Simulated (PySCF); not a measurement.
Gas-phase reaction: 2 SnBr₂ + 4 F + SnH₄ ⇌ SnBr₄ + 2 SnH₂F₂

Computed with PySCF (xtb for GFN2) and rigid-rotor harmonic-oscillator thermochemistry at 1 bar. † marks an energy on the PBE0/def2-TZVP geometry and frequencies; other levels use their own. MP2 and CCSD(T) freeze the core. Open shells (unrestricted): F (multiplicity 2, electronic degeneracy 6); the rest are closed-shell singlets. GFN2 has no spin-polarisation term. Spin-orbit splitting is ignored; it lowers the true energy and changes the entropy of F. B3LYP is the form with VWN-RPA correlation. Sn: scalar-relativistic def2 core potential, no spin-orbit coupling. Br: all electrons, no relativistic terms. SnH₂F₂: computed as isolated molecules; such fragments, hydroxides, amides, oligomers or adducts are transient or little studied in the gas. MP2 isn't extrapolated to the basis-set limit; its ΔH°(298 K) is -1502.8 kJ in def2-SVP and -1570.5 kJ in def2-TZVPP. CCSD(T) isn't extrapolated to the basis-set limit. The harmonic model lacks anharmonicity and excited electronic states, which grow with temperature; levels with a mode under 35 cm⁻¹ are left out. Soft modes under 120 cm⁻¹ make the harmonic entropy rough for SnBr₂, SnBr₄.

```tsv
level	ΔE electronic, kJ	ΔH°(298 K), kJ	ΔS°(298 K), J/K	ΔG°(600 K), kJ
B3LYP/def2-TZVP†	-1432	-1417	-530	-1100
BLYP/def2-TZVP†	-1455	-1441	-530	-1123
CCSD(T)/def2-SVP†	-1380	-1366	-530	-1048
GFN2-xTB	-1023	-1024	-484	-736
HF/def2-TZVP†	-988	-974	-530	-656
M06-2X/def2-TZVP†	-1565	-1551	-530	-1233
MP2/def2-TZVPP†	-1585	-1570	-530	-1253
PBE0/def2-QZVP†	-1476	-1461	-530	-1143
ωB97M-V/def2-TZVP†	-1514	-1500	-530	-1182
```
ΔH° is lowest at MP2/def2-TZVPP† and highest at HF/def2-TZVP†. No reference value is set beside these.
